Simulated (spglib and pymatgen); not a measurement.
```cif
data_Mo4O16Rb8
_chemical_formula_sum 'Rb8 Mo4 O16'
_space_group_name_H-M_alt 'C2/m'
_space_group_IT_number 12
_space_group_name_Hall '-C 2y'
_cell_length_a 12.82933
_cell_length_b 6.22340
_cell_length_c 7.86456
_cell_angle_alpha 90.000
_cell_angle_beta 115.867
_cell_angle_gamma 90.000
loop_
_atom_site_label
_atom_site_type_symbol
_atom_site_symmetry_multiplicity
_atom_site_Wyckoff_symbol
_atom_site_fract_x
_atom_site_fract_y
_atom_site_fract_z
_atom_site_occupancy
Rb1 Rb 4 i 0.15470 0.00000 0.74653 1
Rb2 Rb 4 i 0.01200 0.50000 0.23807 1
Mo1 Mo 4 i 0.17513 0.00000 0.22322 1
O1 O 8 j 0.14202 0.23176 0.07919 1
O2 O 4 i 0.32632 0.00000 0.37170 1
O3 O 4 i 0.09264 0.00000 0.35462 1
```

Task: Do the factor-group analysis of the Γ-point phonons.

Result: Point group 2/m, 14 atoms in the primitive cell, 42 modes. Γ = 13Ag + 8Bg + 8Au + 13Bu. Acoustic: Au + 2Bu. IR active: 7Au + 11Bu. Raman active: 13Ag + 8Bg. Silent: none. (Labels as in phonopy's character tables, standard setting.)

The structure is the DFT-relaxed one (GGA, GGA+U or r2SCAN) of Materials Project entry mp-19212. Worked out with spglib and pymatgen to 0.01 Å.
